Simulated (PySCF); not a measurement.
Gas-phase reaction: 3 SiH + 2 Si(CH3)4 → 4 (CH3)2Si + SiH3

Computed with PySCF (xtb for GFN2) and rigid-rotor harmonic-oscillator thermochemistry at 1 bar. † marks an energy on the PBE0/def2-TZVP geometry and frequencies; other levels use their own. 6-31G* has spherical d functions here. Open shells (unrestricted): SiH (multiplicity 2), SiH3 (multiplicity 2); the rest are closed-shell singlets. GFN2 has no spin-polarisation term. Spin-orbit splitting is ignored; it lowers the true energy and changes the entropy of SiH. B3LYP is the form with VWN-RPA correlation. (CH3)2Si: computed as isolated molecules; such fragments, hydroxides, amides, oligomers or adducts are transient or little studied in the gas.

PBE0/def2-TZVP gives ΔH°(298 K) = 91 kJ.

### Question
What do GFN2-xTB, BLYP/def2-TZVP†, B3LYP/6-31G* give?

### Answer
GFN2-xTB: -142 kJ; BLYP/def2-TZVP†: 53 kJ; B3LYP/6-31G*: 86 kJ. For scale, ΔH°(298 K) is 91 kJ at this level, 78 kJ at ωB97M-V/def2-TZVP†, and runs from -142 to 197 kJ over the 18 levels computed († marks an energy on the PBE0/def2-TZVP geometry).
